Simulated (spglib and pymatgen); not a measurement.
## Gd3AlCdS7: a form to analyse

An unreduced description of a crystal follows.

```cif
data_Al2Cd2Gd6S14
_chemical_formula_sum 'Al2 Cd2 Gd6 S14'
_space_group_name_H-M_alt 'P 1'
_space_group_IT_number 1
_cell_length_a 9.84770
_cell_length_b 11.66493
_cell_length_c 18.16658
_cell_angle_alpha 29.434
_cell_angle_beta 90.000
_cell_angle_gamma 114.968
loop_
_space_group_symop_operation_xyz
  'x, y, z'
loop_
_atom_site_label
_atom_site_type_symbol
_atom_site_fract_x
_atom_site_fract_y
_atom_site_fract_z
_atom_site_occupancy
Al1 Al 0.96304 0.54863 0.18212 1
Al2 Al 0.79638 0.21530 0.01545 1
Cd1 Cd 0.51047 0.64349 0.96803 1
Cd2 Cd 0.01047 0.64349 0.46803 1
Gd1 Gd 0.08763 0.26985 0.53802 1
Gd2 Gd 0.44048 0.88904 0.41883 1
Gd3 Gd 0.55967 0.65538 0.15249 1
Gd4 Gd 0.47316 0.18334 0.62453 1
Gd5 Gd 0.82601 0.80253 0.50534 1
Gd6 Gd 0.35397 0.41700 0.89087 1
S1 S 0.95371 0.47351 0.10138 1
S2 S 0.52524 0.03931 0.84522 1
S3 S 0.93368 0.08147 0.80306 1
S4 S 0.54172 0.33971 0.04482 1
S5 S 0.55043 0.05010 0.02479 1
S6 S 0.89152 0.44775 0.43678 1
S7 S 0.17544 0.93127 0.45326 1
S8 S 0.16031 0.94316 0.65152 1
S9 S 0.89725 0.09036 0.48453 1
S10 S 0.13328 0.29755 0.08698 1
S11 S 0.57056 0.14682 0.42807 1
S12 S 0.32697 0.27649 0.81819 1
S13 S 0.87712 0.99364 0.08125 1
S14 S 0.49397 0.66695 0.40794 1
```

Problem. Find the space group, the conventional cell and the occupied Wyckoff positions.

Solution. Hexagonal, point group 6, Pearson symbol hP24; the primitive cell holds 24 atoms. Sites, in one of the equivalent choices of origin:

Space group P6₃ (No. 173); a = 9.848 Å, b = 9.848 Å, c = 6.252 Å, α = 90.00°, β = 90.00°, γ = 120.00°

```tsv
atom	site	symmetry	x	y	z
Gd	6c	1	0.3808	0.2337	0.2198
Al	2b	3..	0.3333	0.6667	0.1427
Cd	2a	3..	0.0000	0.0000	0.0234
S	6c	1	0.1080	0.2582	0.2965
S	6c	1	0.5201	0.0967	0.4868
S	2b	3..	0.6667	0.3333	0.0066
```

Structure: Materials Project mp-1192574, relaxed with DFT. Worked out with spglib and pymatgen to 0.01 Å.
